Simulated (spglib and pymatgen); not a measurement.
```cif
data_Cs4Mn4Se12Y4
_chemical_formula_sum 'Cs4 Y4 Mn4 Se12'
_space_group_name_H-M_alt 'Cmcm'
_space_group_IT_number 63
_space_group_name_Hall '-C 2c 2'
_cell_length_a 4.25579
_cell_length_b 16.14978
_cell_length_c 11.09884
_cell_angle_alpha 90.000
_cell_angle_beta 90.000
_cell_angle_gamma 90.000
loop_
_atom_site_label
_atom_site_type_symbol
_atom_site_symmetry_multiplicity
_atom_site_Wyckoff_symbol
_atom_site_fract_x
_atom_site_fract_y
_atom_site_fract_z
_atom_site_occupancy
Cs1 Cs 4 c 0.00000 0.25725 0.25000 1
Y1 Y 4 a 0.00000 0.00000 0.00000 1
Mn1 Mn 4 c 0.00000 0.53719 0.25000 1
Se1 Se 8 f 0.00000 0.61601 0.05760 1
Se2 Se 4 c 0.00000 0.05452 0.75000 1
```

Question: Which lines does a powder of this crystal give with neutron radiation (λ = 1.5401 Å)?

Answer: Simulated powder pattern, neutron, λ = 1.5401 Å (kinematic, ideal powder, no thermal factors, coherent scattering alone; the 30 strongest lines at most, above 1 %, up to 2θ = 90°):

```tsv
2θ (°)	I/Imax (%)	hkl
10.94	23	(020)
15.95	22	(002)
19.39	41	(022)
26.47	75	(023)
26.67	100	(130)
26.94	47	(112)
27.88	63	(131)
32.51	38	(113)
34.24	32	(061)
34.83	43	(150)
38.53	60	(152)
39.11	48	(114)
42.31	39	(134)
42.43	39	(200)
49.24	54	(135)
50.71	46	(223)
51.31	40	(173)
53.44	34	(065)
55.61	27	(261)
59.55	23	(0 10 2)
65.89	27	(282)
70.51	45	(265)
71.71	56	(118)
71.88	23	(048)
75.83	33	(2 10 2)
76.83	23	(266)
77.31	45	(196)
82.58	26	(335)
82.67	42	(1 13 2)
87.18	37	(248)
```

Structure: Materials Project mp-1213646, relaxed with DFT. By spglib and pymatgen, symprec 0.01 Å.
